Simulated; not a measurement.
Species: GeHCl₂, net charge 0, doublet state. SMILES: [Cl][GeH][Cl]
Structure (B3LYP-D3(BJ)/def2-TZVP minimum search):
```
Ge
H 1 1.5625
Cl 1 2.1751 2 106.85
Cl 1 2.1751 2 106.85 3 -115.46
```
Charge 0, spin multiplicity 2.

Property: vertical ionisation energy to the singlet, in eV. Set-up: open shells spin-unrestricted; no spin-orbit coupling; LANL2DZ with its own core potentials from Na on; no dispersion term unless named; each state is the SCF solution reached for its charge and spin; non-relativistic; six Cartesian d functions in 6-31G* and its kin unless marked 5d. Ab initio and DFT rows: single points at B3LYP-D3(BJ) geometries.

```json
[
 {"level": "B3LYP/STO-3G", "program": "unnamed code", "vertical ionisation energy to the singlet (eV)": "7.82"},
 {"level": "B3LYP/3-21G", "program": "unnamed code", "vertical ionisation energy to the singlet (eV)": "9.51"},
 {"level": "B3LYP/6-31G*", "program": "unnamed code", "vertical ionisation energy to the singlet (eV)": "9.37"},
 {"level": "B3LYP/6-31G* with LANL2DZ past Ar", "program": "unnamed code", "vertical ionisation energy to the singlet (eV)": "9.51"},
 {"level": "B3LYP/def2-TZVPD", "program": "unnamed code", "vertical ionisation energy to the singlet (eV)": "9.34"}
]
```

No value to compare with is used here. The 4 habitual levels span 7.82 (B3LYP/STO-3G) to 9.51 eV (B3LYP/6-31G* with LANL2DZ past Ar); B3LYP/def2-TZVPD gives 9.34.

The sets are all those run for this method; runs whose electronic state is in doubt are left out.
